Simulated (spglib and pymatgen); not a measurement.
A powder of Mo₂WS₆ is hexagonal.

Simulated powder pattern, Ag Kα, λ = 0.560885 Å (kinematic, ideal powder, no thermal factors, no anomalous dispersion; the 18 strongest lines at most, above 1 %, up to 2θ = 30°):

```csv
2θ (°),I/Imax (%)
2.27,14
3.40,16
4.53,100
5.67,28
11.67,19
11.73,13
11.89,16
12.16,13
12.53,14
13.52,37
14.13,40
16.31,18
17.13,32
20.29,15
20.80,14
24.81,7.9
26.67,8.5
28.18,9.3
```

Assign Miller indices and find the cell.

Centring P, a = b = 3.1841 Å, c = 28.3623 Å, α = β = 90.00°, γ = 120.00°. Lines: 2.27° (0002), 3.40° (0003), 4.53° (0004), 5.67° (0005), 11.67° (1 0 -1 0), 11.73° (1 0 -1 1), 11.89° (1 0 -1 2), 12.16° (1 0 -1 3), 12.53° (1 0 -1 4), 13.52° (1 0 -1 6), 14.13° (1 0 -1 7), 16.31° (1 0 -1 10), 17.13° (1 0 -1 11), 20.29° (1 1 -2 0), 20.80° (1 1 -2 4), 24.81° (2 0 -2 7), 26.67° (2 0 -2 11), 28.18° (1 1 -2 17). The structure behind the pattern has space group P-6m2 (No. 187); the lines alone need not fix it.

Structure: Materials Project mp-1025911, relaxed with DFT. Worked out with spglib and pymatgen to 0.01 Å.
